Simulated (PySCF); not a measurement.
Level of theory: PBE0-D3(BJ)/def2-TZVP // PBE0-D3(BJ)/def2-SVP run with PySCF 2.14.0.

```python
import json, numpy as np
from pyscf import gto, dft
from fastk import lowrank_exchange
atoms = """
C      1.458030    -0.173302     0.043312
O      0.427742     0.699692    -0.365115
Ge    -1.256369     0.292592    -0.109428
Br    -1.658645     0.010496     2.127906
Br    -2.464511     2.023254    -0.943383
Br    -1.759248    -1.660975    -1.194699
H      1.392307    -1.151781    -0.463628
H      2.413000     0.297814    -0.229833
H      1.447694    -0.337790     1.134867
"""
def scf(charge, spin, dm0=None):
    mol = gto.M(atom=atoms, basis='def2-tzvp', ecp={}, charge=charge, spin=spin, verbose=4, max_memory=5040)
    mf = dft.KS(mol, xc='pbe0').density_fit(auxbasis="def2-universal-jkfit")
    mf.disp = 'd3bj'
    mf.grids.level = 3
    mf.conv_tol = 1e-8
    mf.max_cycle = 60
    mf.kernel(dm0)
    if not mf.converged:
        mf = mf.newton().run(mf.mo_coeff, mf.mo_occ).undo_soscf()
    return mf
mf = scf(0, 0)
lowrank_exchange(mf)  # same exchange matrices as the stock routine, built faster for response steps
e, occ = np.ravel(mf.mo_energy), np.ravel(mf.mo_occ)
ev = 27.211386245988
occupied, empty = np.sort(e[occ > 0]) * ev, np.sort(e[occ == 0]) * ev
print("highest occupied levels (eV):", np.round(occupied[-6:], 3))
print("lowest empty levels (eV):", np.round(empty[:6], 3))
res = dict(converged=bool(mf.converged), energy=mf.e_tot, dispersion=float(mf.get_dispersion()) if mf.do_disp() else 0.0, nlc=bool(mf.do_nlc()), nao=mf.mol.nao, cycles=mf.cycles,
           occupied=occupied[-8:].tolist(), empty=empty[:8].tolist(), dipole=mf.dip_moment().tolist(), s2=float(mf.spin_square()[0]),
           mulliken=mf.mulliken_pop(verbose=3)[1].tolist(), meta_lowdin=mf.mulliken_meta(verbose=3)[1].tolist())
mf.grids = dft.gen_grid.Grids(mf.mol).set(level=1).build()  # coarser grid for the response steps
for singlet, n in ((True, 6), (False, 3)):
    td = mf.TDA(); td.singlet = singlet; td.nstates = n; td.conv_tol = 1e-4; td.kernel(); td.analyze(verbose=3)
    res["singlets" if singlet else "triplets"] = dict(e=(td.e * ev).tolist(), converged=np.ravel(td.converged).tolist(), f=td.oscillator_strength().tolist() if singlet else None)
dm = mf.make_rdm1()
res["vertical"] = []
for charge, spin in [(1, 1)]:
    ion = scf(charge, spin, np.array([dm / 2, dm / 2]) if dm.ndim == 2 else dm.sum(0))
    res["vertical"].append(dict(charge=charge, spin=spin, energy=ion.e_tot, converged=bool(ion.converged), s2=float(ion.spin_square()[0]), homo=float(np.ravel(ion.mo_energy)[np.ravel(ion.mo_occ) > 0].max() * ev)))
json.dump(res, open("result.json", "w"))
```

Output (fastk is a local helper that only speeds up exchange builds; the second block of atomic charges is the meta-Löwdin one):

```
nuclear repulsion = 1718.63696082488
number of shells = 98
number of NR pGTOs = 525
number of NR cGTOs = 272
basis = def2-tzvp
ecp = {}

******** <class 'pyscf.df.df_jk.DFRKS'> ********
method = DFRKS
initial guess = minao
damping factor = 0
level_shift factor = 0
DIIS = <class 'pyscf.scf.diis.CDIIS'>
diis_start_cycle = 1
diis_space = 8
diis_damp = 0
SCF conv_tol = 1e-08
SCF conv_tol_grad = None
SCF max_cycles = 60
direct_scf = False
XC library pyscf.dft.libxc version 7.1.2
    S. Lehtola, C. Steigemann, M. J. T. Oliveira, and M. A. L. Marques,  SoftwareX 7, 1–5 (2018)
XC functionals = pbe0
    C. Adamo and V. Barone,  J. Chem. Phys. 110, 6158 (1999)
    M. Ernzerhof and G. E. Scuseria,  J. Chem. Phys. 110, 5029 (1999)
radial grids:
    Treutler-Ahlrichs [JCP 102, 346 (1995); DOI:10.1063/1.469408] (M4) radial grids

becke partition: Becke, JCP 88, 2547 (1988); DOI:10.1063/1.454033
grids dens level: 3
symmetrized grids: False
small_rho_cutoff = 0
Initial guess from minao.
tot grids = 139536
******** <class 'pyscf.df.df.DF'> ********
auxbasis = def2-universal-jkfit
Calc dispersion correction with DFTD3.
Parameters: xc=pbe0, version=d3bj, atm=False
init E= -9910.3563075501
  HOMO = -0.326485219789826  LUMO = -0.106553537046466  gap/eV = 5.98465
cycle= 1 E= -9913.38380884264  delta_E= -3.03  |g|= 1.09  |ddm|= 2.79
  HOMO = -0.221436115661869  LUMO = -0.124865601833193  gap/eV = 2.62782
cycle= 2 E= -9913.02006765932  delta_E= 0.364  |g|= 1.79  |ddm|= 1.65
  HOMO = -0.306456746981596  LUMO = -0.0819545275593896  gap/eV = 6.10902
cycle= 3 E= -9913.5221809505  delta_E= -0.502  |g|= 0.288  |ddm|= 1.22
  HOMO = -0.312306373222024  LUMO = -0.0796317273123108  gap/eV = 6.33140
cycle= 4 E= -9913.53536064819  delta_E= -0.0132  |g|= 0.0912  |ddm|= 0.211
  HOMO = -0.317815140915981  LUMO = -0.0850811596517218  gap/eV = 6.33301
cycle= 5 E= -9913.53641333466  delta_E= -0.00105  |g|= 0.0325  |ddm|= 0.071
  HOMO = -0.31719325095122  LUMO = -0.0827732755018999  gap/eV = 6.37889
cycle= 6 E= -9913.5366119452  delta_E= -0.000199  |g|= 0.00805  |ddm|= 0.0298
  HOMO = -0.317130061547739  LUMO = -0.0829662998509306  gap/eV = 6.37192
cycle= 7 E= -9913.53662997296  delta_E= -1.8e-05  |g|= 0.000815  |ddm|= 0.00739
  HOMO = -0.317083173315204  LUMO = -0.0828893083375917  gap/eV = 6.37274
cycle= 8 E= -9913.53663011253  delta_E= -1.4e-07  |g|= 0.000299  |ddm|= 0.00093
  HOMO = -0.317109819376329  LUMO = -0.082908032405264  gap/eV = 6.37296
cycle= 9 E= -9913.5366301305  delta_E= -1.8e-08  |g|= 8.44e-05  |ddm|= 0.000259
  HOMO = -0.317109692449291  LUMO = -0.0829119055635701  gap/eV = 6.37285
cycle= 10 E= -9913.53663013209  delta_E= -1.59e-09  |g|= 2.24e-05  |ddm|= 7.46e-05
  HOMO = -0.317107549040665  LUMO = -0.0829082288427117  gap/eV = 6.37289
Extra cycle  E= -9913.53663013198  delta_E= 1.02e-10  |g|= 2.92e-05  |ddm|= 3.59e-05
converged SCF energy = -9913.53663013198
highest occupied levels (eV): [-9.282 -9.13  -8.947 -8.896 -8.737 -8.629]
lowest empty levels (eV): [-2.256  0.293  0.422  0.506  1.623  2.883]
Calc dispersion correction with DFTD3.
Parameters: xc=pbe0, version=d3bj, atm=False
Dipole moment(X, Y, Z, Debye):  1.19816, -0.59990,  0.26500
 ** Mulliken atomic charges  **
charge of    0C =     -0.21695
charge of    1O =     -0.34800
charge of    2Ge =      0.87023
charge of    3Br =     -0.24310
charge of    4Br =     -0.22222
charge of    5Br =     -0.24301
charge of    6H =      0.13008
charge of    7H =      0.14274
charge of    8H =      0.13023
 ** Mulliken atomic charges  **
charge of    0C =     -0.12574
charge of    1O =     -0.56617
charge of    2Ge =      0.98126
charge of    3Br =     -0.22588
charge of    4Br =     -0.19209
charge of    5Br =     -0.22582
charge of    6H =      0.11023
charge of    7H =      0.13386
charge of    8H =      0.11036
tot grids = 47192

******** <class 'pyscf.tdscf.rks.TDA'> for <class 'pyscf.df.df_jk.DFRKS'> ********
nstates = 6 singlet
deg_eia_thresh = 1.000e-03
wfnsym = None
conv_tol = 0.0001
eigh lindep = 1e-12
eigh level_shift = 0
eigh max_cycle = 100

Excitation energies (eV)
[5.06205239 5.16615607 5.36867965 5.51689672 5.72067791 5.77622166]

** Singlet excitation energies and oscillator strengths **
Excited State   1:      5.06205 eV    244.93 nm  f=0.0000
Excited State   2:      5.16616 eV    239.99 nm  f=0.0000
Excited State   3:      5.36868 eV    230.94 nm  f=0.0205
Excited State   4:      5.51690 eV    224.74 nm  f=0.0346
Excited State   5:      5.72068 eV    216.73 nm  f=0.0428
Excited State   6:      5.77622 eV    214.65 nm  f=0.0567

******** <class 'pyscf.tdscf.rks.TDA'> for <class 'pyscf.df.df_jk.DFRKS'> ********
nstates = 3 triplet
deg_eia_thresh = 1.000e-03
wfnsym = None
conv_tol = 0.0001
eigh lindep = 1e-12
eigh level_shift = 0
eigh max_cycle = 100

Excitation energies (eV)
[4.67061415 4.8145793  4.88279932]

** Triplet excitation energies and oscillator strengths **
Excited State   1:      4.67061 eV    265.46 nm  f=0.0000
Excited State   2:      4.81458 eV    257.52 nm  f=0.0000
Excited State   3:      4.88280 eV    253.92 nm  f=0.0000

nuclear repulsion = 1718.63696082488
number of shells = 98
number of NR pGTOs = 525
number of NR cGTOs = 272
basis = def2-tzvp
ecp = {}

******** <class 'pyscf.df.df_jk.DFUKS'> ********
method = DFUKS
initial guess = minao
damping factor = 0
level_shift factor = 0
DIIS = <class 'pyscf.scf.diis.CDIIS'>
diis_start_cycle = 1
diis_space = 8
diis_damp = 0
SCF conv_tol = 1e-08
SCF conv_tol_grad = None
SCF max_cycles = 60
direct_scf = False
number electrons alpha = 77  beta = 76
XC library pyscf.dft.libxc version 7.1.2
    S. Lehtola, C. Steigemann, M. J. T. Oliveira, and M. A. L. Marques,  SoftwareX 7, 1–5 (2018)
XC functionals = pbe0
    C. Adamo and V. Barone,  J. Chem. Phys. 110, 6158 (1999)
    M. Ernzerhof and G. E. Scuseria,  J. Chem. Phys. 110, 5029 (1999)
radial grids:
    Treutler-Ahlrichs [JCP 102, 346 (1995); DOI:10.1063/1.469408] (M4) radial grids

becke partition: Becke, JCP 88, 2547 (1988); DOI:10.1063/1.454033
grids dens level: 3
symmetrized grids: False
small_rho_cutoff = 0
tot grids = 139536
******** <class 'pyscf.df.df.DF'> ********
auxbasis = def2-universal-jkfit
Calc dispersion correction with DFTD3.
Parameters: xc=pbe0, version=d3bj, atm=False
init E= -9913.53663013198
  alpha nocc = 77  HOMO = -0.317109412518541  LUMO = -0.0829118374803031
  beta  nocc = 76  HOMO = -0.321081377225399  LUMO = -0.317109412518541

WARN: HOMO -0.317109412518541 >= LUMO -0.317109412518541

cycle= 1 E= -9913.13408601667  delta_E= 0.403  |g|= 0.164  |ddm|= 0.654
  alpha nocc = 77  HOMO = -0.510820924548309  LUMO = -0.298907274227297
  beta  nocc = 76  HOMO = -0.503508294796969  LUMO = -0.481127884129043
  HOMO = -0.503508294797  LUMO = -0.481127884129  gap/eV = 0.60900
cycle= 2 E= -9913.11843860647  delta_E= 0.0156  |g|= 0.246  |ddm|= 0.555
  alpha nocc = 77  HOMO = -0.50828611195398  LUMO = -0.275769292077001
  beta  nocc = 76  HOMO = -0.493761709775708  LUMO = -0.458105674935552
  HOMO = -0.493761709776  LUMO = -0.458105674936  gap/eV = 0.97025
cycle= 3 E= -9913.14760094125  delta_E= -0.0292  |g|= 0.115  |ddm|= 0.416
  alpha nocc = 77  HOMO = -0.511534330310292  LUMO = -0.26644375079205
  beta  nocc = 76  HOMO = -0.492778205560954  LUMO = -0.452290581902938
  HOMO = -0.492778205561  LUMO = -0.452290581903  gap/eV = 1.10172
cycle= 4 E= -9913.15373247501  delta_E= -0.00613  |g|= 0.0535  |ddm|= 0.169
  alpha nocc = 77  HOMO = -0.506832791139903  LUMO = -0.264267320565523
  beta  nocc = 76  HOMO = -0.484285059090205  LUMO = -0.448488376753007
  HOMO = -0.48428505909  LUMO = -0.448488376753  gap/eV = 0.97408
cycle= 5 E= -9913.15450364742  delta_E= -0.000771  |g|= 0.0427  |ddm|= 0.0938
  alpha nocc = 77  HOMO = -0.506192066582417  LUMO = -0.262949858278937
  beta  nocc = 76  HOMO = -0.485106312891154  LUMO = -0.446113867410965
  HOMO = -0.485106312891  LUMO = -0.446113867411  gap/eV = 1.06104
cycle= 6 E= -9913.15528479569  delta_E= -0.000781  |g|= 0.0123  |ddm|= 0.0263
  alpha nocc = 77  HOMO = -0.505490050855683  LUMO = -0.262514113360069
  beta  nocc = 76  HOMO = -0.485001776647313  LUMO = -0.445313442337203
  HOMO = -0.485001776647  LUMO = -0.445313442337  gap/eV = 1.07997
cycle= 7 E= -9913.15535289508  delta_E= -6.81e-05  |g|= 0.013  |ddm|= 0.0205
  alpha nocc = 77  HOMO = -0.504924272550977  LUMO = -0.26254127475314
  beta  nocc = 76  HOMO = -0.484983605662481  LUMO = -0.445116698202532
  HOMO = -0.484983605662  LUMO = -0.445116698203  gap/eV = 1.08483
cycle= 8 E= -9913.15540976573  delta_E= -5.69e-05  |g|= 0.0112  |ddm|= 0.0161
  alpha nocc = 77  HOMO = -0.503672671800233  LUMO = -0.262047933192342
  beta  nocc = 76  HOMO = -0.485010261467806  LUMO = -0.44494794017972
  HOMO = -0.485010261468  LUMO = -0.44494794018  gap/eV = 1.09015
cycle= 9 E= -9913.15548814937  delta_E= -7.84e-05  |g|= 0.00627  |ddm|= 0.0204
  alpha nocc = 77  HOMO = -0.502837919768376  LUMO = -0.261697649454412
  beta  nocc = 76  HOMO = -0.485040809533904  LUMO = -0.444742595850872
  HOMO = -0.485040809534  LUMO = -0.444742595851  gap/eV = 1.09657
cycle= 10 E= -9913.15551952662  delta_E= -3.14e-05  |g|= 0.00282  |ddm|= 0.0155
  alpha nocc = 77  HOMO = -0.502439470546686  LUMO = -0.261437741666583
  beta  nocc = 76  HOMO = -0.485019363462757  LUMO = -0.444707100953066
  HOMO = -0.485019363463  LUMO = -0.444707100953  gap/eV = 1.09695
cycle= 11 E= -9913.1555267869  delta_E= -7.26e-06  |g|= 0.00167  |ddm|= 0.0106
  alpha nocc = 77  HOMO = -0.50223161174524  LUMO = -0.261438698194922
  beta  nocc = 76  HOMO = -0.485047717801801  LUMO = -0.444751181006476
  HOMO = -0.485047717802  LUMO = -0.444751181006  gap/eV = 1.09652
cycle= 12 E= -9913.1555290821  delta_E= -2.3e-06  |g|= 0.000744  |ddm|= 0.00367
  alpha nocc = 77  HOMO = -0.502036208061887  LUMO = -0.261347464245056
  beta  nocc = 76  HOMO = -0.485041105155672  LUMO = -0.444720814774965
  HOMO = -0.485041105156  LUMO = -0.444720814775  gap/eV = 1.09717
cycle= 13 E= -9913.15553019299  delta_E= -1.11e-06  |g|= 0.000246  |ddm|= 0.00401
  alpha nocc = 77  HOMO = -0.502039835388873  LUMO = -0.261355422743414
  beta  nocc = 76  HOMO = -0.485039616763666  LUMO = -0.44472630775465
  HOMO = -0.485039616764  LUMO = -0.444726307755  gap/eV = 1.09698
cycle= 14 E= -9913.15553068256  delta_E= -4.9e-07  |g|= 0.000278  |ddm|= 0.00232
  alpha nocc = 77  HOMO = -0.502038119566078  LUMO = -0.261370187822024
  beta  nocc = 76  HOMO = -0.485036982142842  LUMO = -0.44473269447603
  HOMO = -0.485036982143  LUMO = -0.444732694476  gap/eV = 1.09674
cycle= 15 E= -9913.15553089609  delta_E= -2.14e-07  |g|= 0.000321  |ddm|= 0.00147
  alpha nocc = 77  HOMO = -0.501946165959421  LUMO = -0.261360053307264
  beta  nocc = 76  HOMO = -0.485027756247866  LUMO = -0.444727837196149
  HOMO = -0.485027756248  LUMO = -0.444727837196  gap/eV = 1.09662
cycle= 16 E= -9913.15553119131  delta_E= -2.95e-07  |g|= 0.000239  |ddm|= 0.00251
  alpha nocc = 77  HOMO = -0.501877540750919  LUMO = -0.261346985204739
  beta  nocc = 76  HOMO = -0.485036972271484  LUMO = -0.444726236259394
  HOMO = -0.485036972271  LUMO = -0.444726236259  gap/eV = 1.09691
cycle= 17 E= -9913.15553130818  delta_E= -1.17e-07  |g|= 0.000107  |ddm|= 0.00179
  alpha nocc = 77  HOMO = -0.501823677778927  LUMO = -0.26134260749587
  beta  nocc = 76  HOMO = -0.48503384255079  LUMO = -0.444725895363614
  HOMO = -0.485033842551  LUMO = -0.444725895364  gap/eV = 1.09684
cycle= 18 E= -9913.15553133493  delta_E= -2.68e-08  |g|= 6.29e-05  |ddm|= 0.00102
  alpha nocc = 77  HOMO = -0.501802507399387  LUMO = -0.261343829329995
  beta  nocc = 76  HOMO = -0.485031312327762  LUMO = -0.444727467083668
  HOMO = -0.485031312328  LUMO = -0.444727467084  gap/eV = 1.09672
cycle= 19 E= -9913.15553134065  delta_E= -5.72e-09  |g|= 2.59e-05  |ddm|= 0.000281
  alpha nocc = 77  HOMO = -0.501797119178193  LUMO = -0.261347284893809
  beta  nocc = 76  HOMO = -0.485027624720824  LUMO = -0.444728369763706
  HOMO = -0.485027624721  LUMO = -0.444728369764  gap/eV = 1.09660
Extra cycle  E= -9913.15553133958  delta_E= 1.07e-09  |g|= 6.08e-05  |ddm|= 9.46e-05
converged SCF energy = -9913.15553133958  <S^2> = 0.75553906  2S+1 = 2.0055314
```

Cost: around 13 core-minutes (rough).
